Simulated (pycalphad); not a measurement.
Source of the numbers: pycalphad with the COST 507 light-alloy database (1999); pressure 1 atm. The database dates from 1999; later assessments differ in places, in temperatures and in the compounds included. Amounts are mole fractions of atoms. Diffusion is slow at the low end, where real alloys seldom reach equilibrium.

Q: Give the equilibrium state of Mn-1.04Mg (at.%) at 1200 K.

A: 
```
T = 1200.00 K, P = 101325 Pa, N = 1 mol of atoms
G = -62629 J/mol, H = 32653 J/mol, S = 79.40 J/(mol K)  (SER reference)
chemical potentials (J/mol): Mn -62623, Mg -63218
phase             fraction      x(Mn)      x(Mg)
CUB_A13             0.9899     0.9994   0.000591
LIQUID              0.0101     0.0289     0.9711
```

Q: Give the equilibrium state of Mn-1.04Mg (at.%) at 350 K.

A: CBCC_A12, fraction 0.990, with <0.01 Mg at.%; HCP_A3, fraction 0.010, with >99.99 Mg at.%.

HCP_A3 is hcp; CBCC_A12 is α-Mn; CUB_A13 is β-Mn.
